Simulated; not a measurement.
# Defect states of K vacancy (charge -1) in KBr

Where do the states of K vacancy (charge -1) in KBr lie, and how far does G0W0 move them?

Method: LDA, HSE06, G0W0 and BSE in a supercell, plane waves, PAW.

## (1) The starting structure

The cell holds 31 atoms: 15 K and 16 Br. Its edges and angles: a = 11.432 Å, b = 11.432 Å, c = 11.432 Å, α = 109.5°, β = 109.5°, γ = 109.5°. It derives from KBr. Nearest the centre at fractional (0.000, 0.000, 0.000): Br21 at 3.48 Å, Br28 at 3.48 Å, Br19 at 3.48 Å, Br20 at 3.48 Å, Br17 at 3.48 Å, Br31 at 3.48 Å, K5 at 4.61 Å, K12 at 4.61 Å. The cell carries charge −1.

The structure was relaxed with LDA (ions only). The runs that relaxed it are not among those shown. The default PAW set here is soft_2. Its files were made with PBE.

## (2) The perfect supercell: LDA

This step: DFT, LDA, plane waves, PAW.

input.yaml reads:

```yaml
crystal:
  lattice:
    - [-6.6, 6.6, 6.6]
    - [6.6, -6.6, 6.6]
    - [6.6, 6.6, -6.6]
  atoms:
    - { symbol: K, position: [0.0, 0.0, 0.0] }
    - { symbol: K, position: [0.25, 0.25, 0.5] }
    - { symbol: K, position: [0.5, 0.5, 0.0] }
    - { symbol: K, position: [0.75, 0.75, 0.5] }
    - { symbol: K, position: [0.25, 0.5, 0.25] }
    - { symbol: K, position: [0.5, 0.75, 0.75] }
    - { symbol: K, position: [0.75, 0.0, 0.25] }
    - { symbol: K, position: [0.0, 0.25, 0.75] }
    - { symbol: K, position: [0.5, 0.0, 0.5] }
    - { symbol: K, position: [0.75, 0.25, 0.0] }
    - { symbol: K, position: [0.0, 0.5, 0.5] }
    - { symbol: K, position: [0.25, 0.75, 0.0] }
    - { symbol: K, position: [0.75, 0.5, 0.75] }
    - { symbol: K, position: [0.0, 0.75, 0.25] }
    - { symbol: K, position: [0.25, 0.0, 0.75] }
    - { symbol: K, position: [0.5, 0.25, 0.25] }
    - { symbol: Br, position: [0.5, 0.5, 0.5] }
    - { symbol: Br, position: [0.75, 0.75, 0.0] }
    - { symbol: Br, position: [0.0, 0.0, 0.5] }
    - { symbol: Br, position: [0.25, 0.25, 0.0] }
    - { symbol: Br, position: [0.75, 0.0, 0.75] }
    - { symbol: Br, position: [0.0, 0.25, 0.25] }
    - { symbol: Br, position: [0.25, 0.5, 0.75] }
    - { symbol: Br, position: [0.5, 0.75, 0.25] }
    - { symbol: Br, position: [0.0, 0.5, 0.0] }
    - { symbol: Br, position: [0.25, 0.75, 0.5] }
    - { symbol: Br, position: [0.5, 0.0, 0.0] }
    - { symbol: Br, position: [0.75, 0.25, 0.5] }
    - { symbol: Br, position: [0.25, 0.0, 0.25] }
    - { symbol: Br, position: [0.5, 0.25, 0.75] }
    - { symbol: Br, position: [0.75, 0.5, 0.25] }
    - { symbol: Br, position: [0.0, 0.75, 0.75] }
kpoints:
  mp_grid: { grid: [2, 2, 2] }
hamiltonian:
  xc: lda
scf:
  occupations: { method: fixed }
  n_extra_bands: 11
output:
  eigenvalues: true
```

Started as:

```
> dft run input.yaml --threads 3 --pin off --max-ram 64512MiB --backend cuda --events-out ev --progress --plain --runs-dir out --devices 1 --max-vram 24GiB  # rebuilt from the run's record
```

Numbers of over 12 decimals in the logs are rounded to 6 here.

What it wrote:

```text
scf.n_extra_bands = 11 over 128 filled bands (N_el = 256.0): the run solves 139 bands
GPUs: using 1 of 1 available (devices: 1).
Engine: dft, x86_64-unknown-linux-gnu
Pseudopotentials: kind: paw
Pseudopotential: K, paw, valence charge 9, recommended cutoff 420 eV (normal), K.paw
Pseudopotential: Br, paw, valence charge 7, recommended cutoff 420 eV (normal), Br.paw
Functional definition: SPW92
  exchange = slater_x
  correlation = pw_c
[...]
E_core_change = 7.424180  (= ΣΔE_core)
  E_smearing   = -0.000000  (= −TS)
  E_closure    = -0.000000  (closes the sum)
  Σ components = -67097.549397   (vs F -67097.549397, Δ=0.00e0)
--- Band table (eV) ---
  k-point 0: bands = [... 124 lower, 0.4898, 0.7871, 0.7871, 0.7871, 4.8177, 6.3528, 6.3528, 6.3528, ... 7 higher]
  k-point 1: bands = [... 124 lower, 0.6424, 0.6424, 0.6680, 0.6680, 5.7707, 5.7707, 6.7965, 6.7965, ... 7 higher]
  k-point 2: bands = [... 124 lower, 0.6172, 0.6172, 0.6172, 0.6172, 6.3248, 6.3248, 6.3248, 6.3248, ... 7 higher]
[key lines of the parts left out:]
SCF converged after 6 iterations
Free energy (F): -67097.549397 eV
Fermi energy:    0.787142 eV
```

It took 2.8 s on 1 × NVIDIA H100 80GB HBM3 (shared by 3 runs) with 3 threads of AMD EPYC 7R13 (Zen 3), shared host; peak memory 1.1 GiB.

This step gave:

```
gap                  : 4.031 eV
valence top at       : k = Γ
conduction bottom at : k = Γ
least direct gap     : 4.031 eV
```

In a supercell the zone is folded, so edges from different points of the primitive zone can meet at one k.

## (3) The perfect supercell: G0W0

Now the one-shot GW correction: screening in the RPA, then the self-energy of the levels asked for.

This step: G0W0 on LDA, plane waves, PAW.

input.yaml, as its differences from that of step 2:

```diff
@@ -44,4 +44,6 @@
   occupations: { method: fixed }
-  n_extra_bands: 11
-output:
-  eigenvalues: true
+gw:
+  n_empty_bands: 1213
+  ecut_chi: 90.0
+  qp_bands: [v5, c5]
+  screening: { model: contour_deformation }
```

What it wrote:

```text
GPUs: using 1 of 1 available (devices: 1).
[...]
GPU FFT provider: cuFFT
GPU libraries: cuBLAS 13.8.2, cuFFT 12.4.0, cuSOLVER 12.3.4
Crystal: 32 atoms, lattice volume = 1149.984 Å³
Basis set: ecut = 420 eV, 22543 PW (Γ)
Bands: 160, of which v1, the nominal top of the filled ones, is band 128 counted from 1 (127 counted from 0)
Symmetry: 768 space group operations
[...]
k-points: 3 of 8
[...]
0   131      6.3528    -3.2216    -3.0192    -7.6008  0.8528     7.7319     7.7128  root
[...]
2   130      6.3248    -5.1327    -3.1102    -9.5763  0.8464     7.6770     7.6582  root
     2   131      6.3248    -5.1327    -3.1102    -9.5763  0.8464     7.6770     7.6582  root
     2   132      6.3248    -5.1327    -3.1102    -9.5763  0.8464     7.6770     7.6582  root
     2   133      6.3248    -5.1327    -3.1102    -9.5763  0.8464     7.6770     7.6582  root
[key lines of the parts left out:]
SCF converged after 6 iterations
Free energy (F): -67097.549397 eV
Fermi energy:    0.787142 eV
```

It took 42 s on 1 × NVIDIA H100 80GB HBM3 (shared by 3 runs) with 3 threads; peak memory 5.7 GiB.

Numbers from this step:

```
bands summed                                 : 1341
RPA ε∞ on this mesh (eigenvalues)            : 2.472, 2.472, 2.472
plane waves in the screening matrix          : 2243
G0W0 gap on the mesh                         : 6.526 eV
k of the valence top                         : 0, 0, 0
k of the conduction bottom                   : 0, 0, 0
starting gap on the mesh                     : 4.031 eV
least direct G0W0 gap on the computed points : 6.526 eV
```

The gap on the mesh goes from 4.03 eV to 6.53 eV, a correction of +2.50 eV. Between the two edge states, bare exchange in place of the xc potential would open the gap by 7.78 eV, and correlation takes back 5.28 eV.

## (4) The perfect supercell: HSE06

HSE06 mixes in a quarter of exact exchange at short range. Exchange couples all pairs of k points, which makes a full band path dear, so levels are read on the mesh and at chosen points.

This step: DFT, HSE06, plane waves, PAW.

input.yaml, as its differences from that of step 3:

```diff
@@ -41,9 +41,11 @@
 hamiltonian:
-  xc: lda
+  xc: hse06
 scf:
   occupations: { method: fixed }
-gw:
-  n_empty_bands: 1213
-  ecut_chi: 90.0
-  qp_bands: [v5, c5]
-  screening: { model: contour_deformation }
+  n_extra_bands: 7
+output:
+  eigenvalues: true
+  write_density: true
+  write_potential: true
+  elf: true
+  volumetric_format: npy
```

What it wrote:

```text
[...]
GPUs: using 1 of 1 available (devices: 1).
[...]
davidson cushion auto → on  (no smearing: the cushion is to keep the highest requested band from converging to the state above it; pin scf.eigensolver.cushion to override)
[...]
GPU FFT provider: cuFFT
GPU libraries: cuBLAS 13.8.2, cuFFT 12.4.0, cuSOLVER 12.3.4
Crystal: 32 atoms, lattice volume = 1149.984 Å³
Basis set: ecut = 420 eV, 22543 PW (Γ)
[...]
Free energy (F): -69238.466305 eV
Frozen-core exchange: fock
[...]
Internal energy: -69238.466305 eV  (E = F + TS)
E sigma→0 (E₀):  -69238.466305 eV
Fermi energy:    0.208863 eV
[...]
--- Band table (eV) ---
  k-point 0: bands = [... 124 lower, -0.0983, 0.2089, 0.2089, 0.2089, 5.8117, 7.2670, 7.2670, 7.2670, ... 3 higher]
  k-point 1: bands = [... 124 lower, 0.0683, 0.0683, 0.0909, 0.0909, 6.7504, 6.7504, 7.7683, 7.7683, ... 3 higher]
  k-point 2: bands = [... 124 lower, 0.0366, 0.0366, 0.0366, 0.0366, 7.3310, 7.3310, 7.3310, 7.3310, ... 3 higher]
```

Wall time 26 s (1 × NVIDIA H100 80GB HBM3 (shared by 3 runs) with 3 threads); peak memory 2.1 GiB.

Numbers from this step:

- gap: 5.603 eV
- valence top at: k = Γ
- conduction bottom at: k = Γ
- least direct gap: 5.603 eV

The gap stands +1.57 eV against LDA.

## (5) Is the closed shell lowest? The triplet at this geometry

This step: DFT, LDA, plane waves, PAW.

input.yaml reads:

```yaml
crystal:
  lattice:
    - [-6.6, 6.6, 6.6]
    - [6.6, -6.6, 6.6]
    - [6.6, 6.6, -6.6]
  atoms:
    - { symbol: K, position: [0.2468809385, 0.2468809385, 0.493761877] }
    - { symbol: K, position: [0.5, 0.5, 0.0] }
    - { symbol: K, position: [0.7531190615, 0.7531190615, 0.506238123] }
    - { symbol: K, position: [0.2468809385, 0.493761877, 0.2468809385] }
    - { symbol: K, position: [0.506238123, 0.7531190615, 0.7531190615] }
    - { symbol: K, position: [0.7531190615, 0.0, 0.2468809385] }
    - { symbol: K, position: [0.0, 0.2468809385, 0.7531190615] }
    - { symbol: K, position: [0.5, 0.0, 0.5] }
    - { symbol: K, position: [0.7531190615, 0.2468809385, 0.0] }
    - { symbol: K, position: [0.0, 0.5, 0.5] }
    - { symbol: K, position: [0.2468809385, 0.7531190615, 0.0] }
    - { symbol: K, position: [0.7531190615, 0.506238123, 0.7531190615] }
    - { symbol: K, position: [0.0, 0.7531190615, 0.2468809385] }
    - { symbol: K, position: [0.2468809385, 0.0, 0.7531190615] }
    - { symbol: K, position: [0.493761877, 0.2468809385, 0.2468809385] }
    - { symbol: Br, position: [0.5, 0.5, 0.5] }
    - { symbol: Br, position: [0.7360046899, 0.7360046899, 0.0] }
    - { symbol: Br, position: [0.0, 0.0, 0.5] }
    - { symbol: Br, position: [0.2639953101, 0.2639953101, 0.0] }
    - { symbol: Br, position: [0.7360046899, 0.0, 0.7360046899] }
    - { symbol: Br, position: [0.0, 0.2639953101, 0.2639953101] }
    - { symbol: Br, position: [0.25, 0.5, 0.75] }
    - { symbol: Br, position: [0.5, 0.75, 0.25] }
    - { symbol: Br, position: [0.0, 0.5, 0.0] }
    - { symbol: Br, position: [0.25, 0.75, 0.5] }
    - { symbol: Br, position: [0.5, 0.0, 0.0] }
    - { symbol: Br, position: [0.75, 0.25, 0.5] }
    - { symbol: Br, position: [0.2639953101, 0.0, 0.2639953101] }
    - { symbol: Br, position: [0.5, 0.25, 0.75] }
    - { symbol: Br, position: [0.75, 0.5, 0.25] }
    - { symbol: Br, position: [0.0, 0.7360046899, 0.7360046899] }
total_charge: -1
kpoints:
  mp_grid: { grid: [2, 2, 2] }
hamiltonian:
  xc: lda
scf:
  occupations: { method: fermi_dirac, width: 0.01 }
  n_extra_bands: 14
output:
  eigenvalues: true
magnetization:
  spin_polarized: true
  initial_magnetization: 2.0
  spin_locking: { lock_magnetization: hard }
```

What it wrote:

```text
Warning: the band count 139 (scf.n_extra_bands) hosts the net moment |M| = 2.0000 μB (N_el = 248) but caps the reachable moment at 2·n_bands − N_el = 30.0000 μB, below the 156 bands that the automatic rule leaves for it — a moment growing past the seed, or the majority channel's smearing tail, pins there with fewer empty majority states than that count leaves; raise or omit scf.n_extra_bands unless the cap is intended
[...]
k-point 0 ↑: bands = [... 120 lower, 0.1866, 0.4384, 0.4384, 0.4384, 4.5321, 6.1177, 6.1177, 6.1177, ... 11 higher]
  k-point 1 ↑: bands = [... 120 lower, 0.2766, 0.3092, 0.3411, 0.3625, 5.4378, 5.5071, 6.4302, 6.4675, ... 11 higher]
  k-point 2 ↑: bands = [... 120 lower, 0.2819, 0.2961, 0.2961, 0.2961, 5.9716, 5.9716, 5.9716, 6.0709, ... 11 higher]
  k-point 2 ↓: bands = [... 120 lower, 0.3415, 0.3681, 0.3681, 0.3681, 6.0330, 6.0330, 6.0330, 6.1359, ... 11 higher]
[key lines of the parts left out:]
SCF converged after 11 iterations
Magnetization: 2.0000 μB (125.0000 up, 123.0000 down)
Free energy (F): -65590.850280 eV
Fermi energy:    2.961318 (↑ 5.491333, ↓ 0.431303) eV
```

It took 3.5 s on 1 × NVIDIA H100 80GB HBM3 (shared by 3 runs) with 3 threads; peak memory 1.1 GiB; 4.5 s of CPU time.

## (6) The defect cell: LDA

input.yaml, as its differences from that of step 5:

```diff
@@ -43,9 +43,17 @@
 scf:
-  occupations: { method: fermi_dirac, width: 0.01 }
-  n_extra_bands: 14
+  occupations: { method: fixed }
+  n_extra_bands: 11
 output:
   eigenvalues: true
-magnetization:
-  spin_polarized: true
-  initial_magnetization: 2.0
-  spin_locking: { lock_magnetization: hard }
+  band_densities:
+    - { bands: [v5, v5] }
+    - { bands: [v4, v4] }
+    - { bands: [v3, v3] }
+    - { bands: [v2, v2] }
+    - { bands: [v1, v1] }
+    - { bands: [c1, c1] }
+    - { bands: [c2, c2] }
+    - { bands: [c3, c3] }
+    - { bands: [c4, c4] }
+    - { bands: [c5, c5] }
+  volumetric_format: npy
```

What it wrote:

```text
[...]
GPUs: using 1 of 1 available (devices: 1).
[...]
GPU FFT provider: cuFFT
GPU libraries: cuBLAS 13.8.2, cuFFT 12.4.0, cuSOLVER 12.3.4
Crystal: 31 atoms, lattice volume = 1149.984 Å³
Basis set: ecut = 420 eV, 22543 PW (Γ)
Bands: 135, of which v1, the nominal top of the filled ones, is band 124 counted from 1 (123 counted from 0)
Symmetry: 48 space group operations
[...]
k-points: 3 of 8
[...]
GPU buffer pool allocated for 512000 grid points (all kernels)
[...]
SCF iter   1: F=—  HF=-65595.865381 eV  |F-HF|=—  |Δ(HF+E_count)|=         —  Δρ=6.25e-3  dr2=4.59e-1  ethr=1.77e-3  ⟨swp⟩=5.0  Hψ=1598  notcnv=0  defer=22
[...]
SCF iter   7: F=-65595.682247 eV  HF=-65595.682247 eV  |F-HF|=3.78e-8  |Δ(HF+E_count)|=   7.58e-7  Δρ=1.35e-6  dr2=4.46e-8  ethr=4.03e-11  ⟨swp⟩=14.3  Hψ=2005  notcnv=0
SCF 1 converged in 7 iterations: F = -65595.682247 eV  dr2 = 4.46e-8
[...]
SCF converged after 7 iterations
Free energy (F): -65595.682247 eV
[...]
Internal energy: -65595.682247 eV  (E = F + TS)
E sigma→0 (E₀):  -65595.682247 eV
Fermi energy:    0.607979 eV
[...]
--- Band table (eV) ---
  k-point 0: bands = [... 120 lower, 0.4489, 0.5942, 0.5942, 0.5942, 4.5859, 6.1568, 6.1568, 6.1568, ... 7 higher]
  k-point 1: bands = [... 120 lower, 0.4423, 0.4829, 0.5282, 0.6080, 5.4875, 5.5740, 6.4554, 6.5171, ... 7 higher]
  k-point 2: bands = [... 120 lower, 0.4093, 0.5352, 0.5352, 0.5352, 6.0078, 6.0078, 6.0078, 6.1267, ... 7 higher]
--- Band densities, each state counted as filled ---
  window                                       electrons  max residual (eV)  cut levels
  bands: [v5, v5]                               2.000000             1.4e-5           2
  bands: [v4, v4]                               2.000000             1.4e-5           2
  bands: [v3, v3]                               2.000000             1.7e-5           2
  bands: [v2, v2]                               2.000000             1.7e-5           2
  bands: [v1, v1]                               2.000000             1.7e-5           2
  bands: [c1, c1]                               2.000000             1.4e-6           1
  bands: [c2, c2]                               2.000000             1.4e-6           2
  bands: [c3, c3]                               2.000000             1.4e-6           2
  bands: [c4, c4]                               2.000000             3.9e-7           2
  bands: [c5, c5]                               2.000000             1.7e-6           2
```

Run time: 3.2 s. Hardware: 1 × NVIDIA H100 80GB HBM3 (shared by 3 runs) with 3 threads; peak memory 1.3 GiB; 4.3 s of CPU time.

This step gave:

| Quantity | Value |
| --- | --- |
| highest filled to lowest empty level | 3.978 eV |
| highest filled level at | k = (0.000, 0.000, -0.500) |
| lowest empty level at | k = Γ |
| least direct gap | 3.992 eV |

Levels on the run's own zero; densities are means over the k mesh. Frontier bands, by row:

```csv
band,lowest (eV),highest (eV),share of its density within 3 A of the centre,share of the cell's volume,participation ratio
v5,0.4093,0.4489,0.1733,0.0983,0.1148
v4,0.4093,0.4489,0.0732,0.0983,0.1484
v3,0.4829,0.5942,0.2868,0.0983,0.0612
v2,0.5282,0.5942,0.2602,0.0983,0.0741
v1,0.5352,0.608,0.2827,0.0983,0.0618
c1,4.586,6.008,0.0422,0.0983,0.7055
c2,5.574,6.157,0.0976,0.0983,0.755
c3,6.008,6.455,0.0189,0.0983,0.6349
c4,6.127,6.517,0.0581,0.0983,0.7199
c5,6.127,7.002,0.0777,0.0983,0.7327
```

Band density in the ac plane at fractional y = 0.000, through the centre, with atoms of K and Br within 0.45 Å of it.

Ten even steps from '_' (-0.003 Å⁻³) to '@' (0.054 Å⁻³), each cell a mean:
```
____________________________..____..____________________________
________________________________________________________________
__________________________________________________....__________
____________________________________________....::--::....______
__________________________________________..::==##%%++::..______
________________________________________..::--::++%%++::..______
______________________________________..::****....==--..________
______________________________________..==##@@**--::..__________
____________________________________....--====--....____________
______________________________________..........________________
..____________________________________________________________..
________________________________________________________________
________________________________________________________________
..____________________....____________________________________..
________________..::::::....____________________________________
____________....--**##==::..____________________________________
__________..::--==##@@**::..____________________________________
________..::++==__::++--..______________________________________
________..==%%@@++--::..________________________________________
________..--++**==::..__________________________________________
________....::::....____________________________________________
________________________________________________________________
________________________________________________________________
____________________________..____....__________________________
```
Columns run along a (11.4 Å), rows up along c (11.4 Å). Atoms in or near the plane, at fractional coordinates: K at (0.75, 0.25), K at (0.50, 0.50), K at (0.25, 0.75), Br at (0.00, 0.50), Br at (0.74, 0.74), Br at (0.50, 0.00), Br at (0.26, 0.26).

Band density in the ac plane at fractional y = 0.000, through the centre, with atoms of K and Br within 0.45 Å of it.

Values in units of 1e-2 Å⁻³, 13 rows by 16 columns, each cell a mean:
```
0.0 0.0 0.0 0.0 0.0 0.0 0.3 0.4 0.4 0.3 0.0 0.0 0.0 0.0 0.0 0.0
0.0 0.0 0.0 0.0 0.0 0.0 0.1 0.1 0.1 0.0 0.0 0.2 0.3 0.1 0.0 0.0
0.0 0.0 0.0 0.0 0.0 0.0 0.0 0.0 0.0 0.1 0.5 1.5 1.2 0.6 0.1 0.0
0.0 0.0 0.0 0.0 0.1 0.0 0.0 0.0 0.0 0.1 1.1 0.9 1.5 0.8 0.1 0.0
0.1 0.1 0.0 0.0 0.0 0.0 0.0 0.0 0.0 0.1 0.5 1.0 0.8 0.2 0.0 0.0
0.6 0.2 0.0 0.0 0.0 0.0 0.0 0.0 0.0 0.1 0.1 0.1 0.0 0.0 0.1 0.4
0.3 0.2 0.0 0.0 0.0 0.0 0.0 0.1 0.1 0.0 0.0 0.0 0.0 0.0 0.1 0.3
0.4 0.1 0.0 0.1 0.2 0.2 0.1 0.0 0.0 0.0 0.0 0.0 0.0 0.0 0.1 0.5
0.0 0.0 0.1 0.9 1.3 0.9 0.2 0.0 0.0 0.0 0.0 0.0 0.0 0.0 0.0 0.0
0.0 0.1 0.5 1.5 0.7 1.4 0.2 0.0 0.0 0.0 0.0 0.1 0.1 0.0 0.0 0.0
0.0 0.0 0.3 0.9 1.3 0.5 0.1 0.0 0.0 0.0 0.0 0.0 0.0 0.0 0.0 0.0
0.0 0.0 0.1 0.1 0.1 0.0 0.0 0.1 0.1 0.1 0.0 0.0 0.0 0.0 0.0 0.0
0.0 0.0 0.0 0.0 0.0 0.0 0.2 0.6 0.3 0.5 0.1 0.0 0.0 0.0 0.0 0.0
```
Columns run along a (11.4 Å), rows up along c (11.4 Å). Atoms in or near the plane, at fractional coordinates: K at (0.75, 0.25), K at (0.50, 0.50), K at (0.25, 0.75), Br at (0.00, 0.50), Br at (0.74, 0.74), Br at (0.50, 0.00), Br at (0.26, 0.26).

The triplet lies +4.83 eV from this closed shell.

(Part 1 of 2 ends here.)

[Paths, hosts, dates, memory and timing lines, banners, echoed tables and standing remarks are left out of the program output.]

[Logs are printed without paths, hosts, clocks, repeated set-up lines and the standing remarks that a program may print on its own settings, such as how far it seeks lower states.]

[Runs of the session that timed out or met a known fault of the program may be left out.]

[Cells called generated may have been cut or substituted from an entry of the Crystallography Open Database or the Materials Project.]

[Hosts, paths, dates, database ids (printed as entryN), source tags and the programs' standing remarks are cut or masked in the printed files.]
